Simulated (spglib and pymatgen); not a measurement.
**Gd(PdO$_{2}$)$_{2}$ in I4₁/a**

Space group I4₁/a, origin choice 1 (No. 88); a = b = 5.791 Å, c = 10.098 Å, α = β = γ = 90.00°

| atom | site | symmetry | x | y | z |
|---|---|---|---|---|---|
| Gd | 4b | -4.. | 0.0000 | 0.0000 | 0.5000 |
| Pd | 8c | -1 | 0.0000 | 0.2500 | 0.1250 |
| O | 16f | 1 | 0.3057 | 0.1532 | 0.0515 |

In the conventional cell, repeated periodically, the Pd atom at (0.0000, 0.2500, 0.1250) of the first cell is removed; no atom relaxes.

Task: Which space group has the crystal after this change?

Result: Triclinic, point group -1 (order 2, from 8), Pearson symbol aP27. (No energy is implied.) Sites in one of the equivalent settings:

Space group P-1 (No. 2); a = b = 5.791 Å, c = 10.098 Å, α = β = γ = 90.00°

```tsv
atom	site	symmetry	x	y	z
Gd	2i	1	0.5000	0.7500	0.1250
Pd	1c	-1	0.0000	0.5000	0.0000
Pd	2i	1	0.2500	0.2500	0.2500
Pd	2i	1	0.7500	0.2500	0.2500
O	2i	1	0.1532	0.9443	0.1765
O	2i	1	0.6943	0.0968	0.0735
O	2i	1	0.1532	0.4443	0.8235
O	2i	1	0.3057	0.4032	0.0735
O	2i	1	0.3468	0.0557	0.6765
O	2i	1	0.3468	0.5557	0.3235
Gd	2i	1	0.0000	0.2500	0.6250
Pd	1f	-1	0.5000	0.0000	0.5000
Pd	1h	-1	0.5000	0.5000	0.5000
O	2i	1	0.1943	0.5968	0.5735
O	2i	1	0.1943	0.0968	0.4265
```

Coordinates from mp-20102 of the Materials Project (computed, not measured). (spglib and pymatgen; tolerance 0.01 Å.)
